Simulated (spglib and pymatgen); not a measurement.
# YbZn13 structure problem

Data:

```yaml
crystal:
  lattice:
    - [0.00000, 6.10805, 6.10805]
    - [6.10805, 0.00000, 6.10805]
    - [6.10805, 6.10805, 0.00000]
  atoms:
    - { symbol: Yb, position: [0.25000, 0.25000, 0.25000] }
    - { symbol: Yb, position: [0.75000, 0.75000, 0.75000] }
    - { symbol: Zn, position: [0.50000, 0.50000, 0.50000] }
    - { symbol: Zn, position: [0.00000, 0.00000, 0.00000] }
    - { symbol: Zn, position: [0.80146, 0.55918, 0.19854] }
    - { symbol: Zn, position: [0.19854, 0.44082, 0.80146] }
    - { symbol: Zn, position: [0.05918, 0.30146, 0.69854] }
    - { symbol: Zn, position: [0.94082, 0.69854, 0.30146] }
    - { symbol: Zn, position: [0.55918, 0.80146, 0.44082] }
    - { symbol: Zn, position: [0.44082, 0.19854, 0.55918] }
    - { symbol: Zn, position: [0.30146, 0.05918, 0.94082] }
    - { symbol: Zn, position: [0.69854, 0.94082, 0.05918] }
    - { symbol: Zn, position: [0.19854, 0.80146, 0.55918] }
    - { symbol: Zn, position: [0.80146, 0.19854, 0.44082] }
    - { symbol: Zn, position: [0.69854, 0.05918, 0.30146] }
    - { symbol: Zn, position: [0.30146, 0.94082, 0.69854] }
    - { symbol: Zn, position: [0.44082, 0.55918, 0.80146] }
    - { symbol: Zn, position: [0.55918, 0.44082, 0.19854] }
    - { symbol: Zn, position: [0.94082, 0.30146, 0.05918] }
    - { symbol: Zn, position: [0.05918, 0.69854, 0.94082] }
    - { symbol: Zn, position: [0.55918, 0.19854, 0.80146] }
    - { symbol: Zn, position: [0.44082, 0.80146, 0.19854] }
    - { symbol: Zn, position: [0.30146, 0.69854, 0.05918] }
    - { symbol: Zn, position: [0.69854, 0.30146, 0.94082] }
    - { symbol: Zn, position: [0.80146, 0.44082, 0.55918] }
    - { symbol: Zn, position: [0.19854, 0.55918, 0.44082] }
    - { symbol: Zn, position: [0.05918, 0.94082, 0.30146] }
    - { symbol: Zn, position: [0.94082, 0.05918, 0.69854] }
```

Problem. What is the symmetry of this crystal? Give space group, standard cell and sites.

Solution. Cubic, point group m-3m, Pearson symbol cF112; the primitive cell holds 28 atoms. Sites, in one of the equivalent choices of origin:

Space group Fm-3c (No. 226); a = b = c = 12.216 Å, α = β = γ = 90.00°

```
atom  site  symmetry       x       y       z
----  ----  --------  ------  ------  ------
Yb      8a       432  0.2500  0.2500  0.2500
Zn      8b      m-3.  0.0000  0.0000  0.0000
Zn     96i       m..  0.0000  0.1803  0.1211
```

Structure: Materials Project mp-1194047, relaxed with DFT. By spglib and pymatgen, symprec 0.01 Å.
